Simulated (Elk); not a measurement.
**Does CaCrSe3 carry moments in Elk?**

Aim: find out whether CaCrSe3 carries moments when they start parallel, and what they gain.

Calculated with Elk 11.2.3 (patched build); PBE with U = 3.50 eV on Cr d (around mean field); all-electron APW+lo, Dirac cores, scalar-relativistic bands.

Most raw output is cut from this account.

## (1) The starting structure

It takes space group Pm-3m (No. 221, cubic). Conventional cell: a = 4.036 Å, b = 4.036 Å, c = 4.036 Å, α = 90.00°, β = 90.00°, γ = 90.00°. Nearest to Ca lie 12 Se at 2.85 Å. Nearest to Cr lie 6 Se at 2.02 Å. Se has 2 Cr at 2.02 Å and 4 Ca at 2.85 Å nearest. invented: BaFeO3 (Pm-3m) with Se for O, Ca for Ba, Cr for Fe. Farther neighbours and most contacts between anions are not listed.

Coordinates:

```cif
data_structure
_symmetry_space_group_name_H-M 'P 1'
_symmetry_Int_Tables_number 1
_cell_length_a 4.0357
_cell_length_b 4.0357
_cell_length_c 4.0357
_cell_angle_alpha 90.000
_cell_angle_beta 90.000
_cell_angle_gamma 90.000
_cell_volume 65.73
loop_
_atom_site_label
_atom_site_type_symbol
_atom_site_fract_x
_atom_site_fract_y
_atom_site_fract_z
_atom_site_occupancy
Ca1 Ca 0.00000 0.00000 0.00000 1
Cr2 Cr 0.50000 0.50000 0.50000 1
Se3 Se 0.50000 0.50000 0.00000 1
Se4 Se 0.00000 0.50000 0.50000 1
Se5 Se 0.50000 0.00000 0.50000 1
```

The cell is a made-up one and need not be a known phase.

The Cr–Se (2.02 Å) distance is far shorter than such contacts usually are: the cell is unrelaxed and compressed, and its state need not be the compound's.

## (2) Start 1: ferro +

The parallel start comes first: it fits the smallest cell, keeps the most symmetry and shows whether parallel moments form. A Hubbard U of customary size acts on the open shell; it was not fitted to this crystal.

The last three numbers of an atom's line are a seed field in its sphere. It points against the wanted moment and shrinks by the factor reducebf each loop.

elk.in

```
tasks
  0
  33
  73

xctype
  20

rgkmax
  7.0

nempty
  12

swidth
  0.005

reducebf
  0.6

epsengy
  1e-05

maxscl
  100

lmaxi
  3

spinpol
  .true.

sppath
  './'

avec
  7.62635071362 0.00000000000 0.00000000000
  0.00000000000 7.62635071362 0.00000000000
  0.00000000000 0.00000000000 7.62635071362

atoms
  3
  'Ca.in'
  1
  0.0000000000 0.0000000000 0.0000000000   0.000000 0.000000 0.000000
  'Cr.in'
  1
  0.5000000000 0.5000000000 0.5000000000   0.000000 0.000000 -0.450000
  'Se.in'
  3
  0.5000000000 0.5000000000 0.0000000000   0.000000 0.000000 0.000000
  0.0000000000 0.5000000000 0.5000000000   0.000000 0.000000 0.000000
  0.5000000000 0.0000000000 0.5000000000   0.000000 0.000000 0.000000

ngridk
  6 6 6

dft+u
  2 1
  2 2 0.128623 0.000000

plot3d
  0 0 0
  1 0 0
  0 1 0
  0 0 1
  21 21 21
```

On the command line:

```sh
OMP_NUM_THREADS=4 elk
```

Elapsed: 3.7 min, on 4 threads of Arm Neoverse V2, shared host; peak memory 0.46 GiB; 14 min of CPU time.

Spin moment in the muffin-tin sphere by atom:

```
atom  spin moment in the muffin-tin sphere (μB)
 Ca1                                       0.03
 Cr2                                       1.04
 Se3                                       0.03
 Se4                                       0.03
 Se5                                       0.03
```

This step gave:

```yaml
density_of_states_at_the_fermi_level: 3.033 states/eV/cell
moment_between_the_spheres: 0.2848 μB
magnetization: 1.433 μB
final_state: ferromagnetic
```

After 23 cycles the largest moment stands at 1.04 μB.

## (3) Order 2, typed as no spin polarisation

This run holds no moments, which gives a state to set the others against.

Edit elk.in of step 2 so:

```diff
@@ -2,4 +2,2 @@
   0
-  33
-  73
 
@@ -17,5 +15,2 @@
 
-reducebf
-  0.6
-
 epsengy
@@ -28,5 +23,2 @@
   3
-
-spinpol
-  .true.
 
@@ -47,3 +39,3 @@
   1
-  0.5000000000 0.5000000000 0.5000000000   0.000000 0.000000 -0.450000
+  0.5000000000 0.5000000000 0.5000000000   0.000000 0.000000 0.000000
   'Se.in'
@@ -60,8 +52 @@
   2 2 0.128623 0.000000
-
-plot3d
-  0 0 0
-  1 0 0
-  0 1 0
-  0 0 1
-  21 21 21
```

On the command line:

```sh
OMP_NUM_THREADS=4 elk
```

Run time: 48 s. Hardware: 4 threads; peak memory 0.34 GiB; 3.1 min of CPU time.

Numbers from this step:

| Item | Value |
| --- | --- |
| density of states at the Fermi level | 3.548 states/eV/cell |
| final state | non-magnetic (no spin polarisation) |

It lies 55.3 meV a seeded atom over the first start.

## (4) Ranking

These are free energies at a smearing of 0.136 eV, so its entropy term is in the differences. They are divided by the number of seeded atoms, so that cells of unlike size compare.

Orders:

```
               start    final state  typed order kept  energy over the lowest (meV a seeded atom)  largest sphere moment (μB)  net moment (μB a primitive cell)  DOS at the Fermi level (states/eV a primitive cell)  mesh matched  CPU time (s)
             ferro +  ferromagnetic               yes                                           0                       1.042                             1.433                                                3.033           yes         828.8
no spin polarisation   non-magnetic                 -                                       55.33                           0                                 0                                                3.548           yes         185.3
```

## (5) Spin–orbit coupling

Orbital moments arise only with spin–orbit coupling, and measured moments hold them.

The run goes on from the saved lowest state, with the moments along the z axis of the cell.

Edit elk.in of step 3 so:

```diff
@@ -1,3 +1,4 @@
 tasks
-  0
+  1
+  15
 
@@ -15,2 +16,5 @@
 
+reducebf
+  0.6
+
 epsengy
@@ -23,2 +27,11 @@
   3
+
+spinpol
+  .true.
+
+spinorb
+  .true.
+
+cmagz
+  .true.
 
@@ -39,3 +52,3 @@
   1
-  0.5000000000 0.5000000000 0.5000000000   0.000000 0.000000 0.000000
+  0.5000000000 0.5000000000 0.5000000000   0.000000 0.000000 -0.000450
   'Se.in'
```

On the command line:

```sh
OMP_NUM_THREADS=4 elk
```

Run time: 8.1 min. Hardware: 4 threads; peak memory 0.5 GiB; 31 min of CPU time.

Spin moment in the muffin-tin sphere by atom:

```
atom  spin moment in the muffin-tin sphere (μB)
 Ca1                                       0.03
 Cr2                                       1.05
 Se3                                       0.03
 Se4                                       0.03
 Se5                                       0.03
```

This step gave:

```yaml
density_of_states_at_the_fermi_level: 3.067 states/eV/cell
moment_between_the_spheres: 0.2884 μB
magnetization: 1.444 μB
final_state: ferromagnetic
```

Orbital moment <L> in the sphere by atom:

```
atom  x (μB)  y (μB)   z (μB)    size
 Ca1  0.0000  0.0000   0.0003  0.0003
 Cr2  0.0000  0.0000  -0.0105  0.0105
 Se3  0.0000  0.0000  -0.0040  0.0040
 Se4  0.0000  0.0000   0.0008  0.0008
 Se5  0.0000  0.0000   0.0008  0.0008
```

## (6) Summary of results

```json
{"lower run": "with moments", "largest site moment": "1.04 μB", "run without spin seeds, over the lowest": "55.3 meV a seeded atom", "with spin–orbit coupling: largest spin moment and its orbital moment": "1.05 and -0.0105 μB"}
```

The crystal holds moments, up to 1.04 μB, and gains 55.3 meV a seeded atom by them. The orbital moment is almost quenched. No antiferromagnetic order was tried, so the session says nothing on how the moments order. The net moment is no whole number, as in a metal, where a U can create or inflate moments that the crystal lacks. With a GGA and lmaxo under 10 this build's totals carry angular errors that reach some ten meV an atom in oxides, so smaller differences are in doubt. A linearisation energy was not found in some loops, which can move the energies.

[Logs and program files are shortened in this print: banners, set-up blocks, solver, clock and traceback lines can be left out without a mark of their own.]

[Logs are printed without paths, hosts, clocks, repeated set-up lines and the standing remarks that a program may print on its own settings, such as how far it seeks lower states.]

[Hosts, paths, dates, database ids (printed as entryN), source tags and the programs' standing remarks are cut or masked in the printed files.]

[Where a cell is said to come from a database of computed structures, the database is the Materials Project.]
